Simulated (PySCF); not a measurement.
Gas-phase reaction: Si2O2 + 4 ClO → 2 SiOCl2 + 4 O

Method: PySCF energies (xtb for GFN2) plus ideal-gas RRHO corrections (1 bar). † marks an energy on the PBE0/def2-TZVP geometry and frequencies; other levels use their own. Open shells (unrestricted): ClO (multiplicity 2), O (multiplicity 3); the rest are closed-shell singlets. GFN2 has no spin-polarisation term. Spin-orbit splitting is ignored; it lowers the true energy and changes the entropy of ClO, O. Si2O2, SiOCl2: computed as isolated molecules; such fragments, hydroxides, amides, oligomers or adducts are transient or little studied in the gas.

BLYP/def2-TZVP† gives ΔH°(298 K) = 276 kJ.

Task: What do GFN2-xTB, ωB97M-V/def2-TZVP†, PBE0/def2-QZVP† give?

Result: GFN2-xTB: 1117 kJ; ωB97M-V/def2-TZVP†: 120 kJ; PBE0/def2-QZVP†: 125 kJ. For scale, ΔH°(298 K) is 276 kJ at this level, 120 kJ at ωB97M-V/def2-TZVP†, and runs from 25 to 1117 kJ over the 14 levels computed.
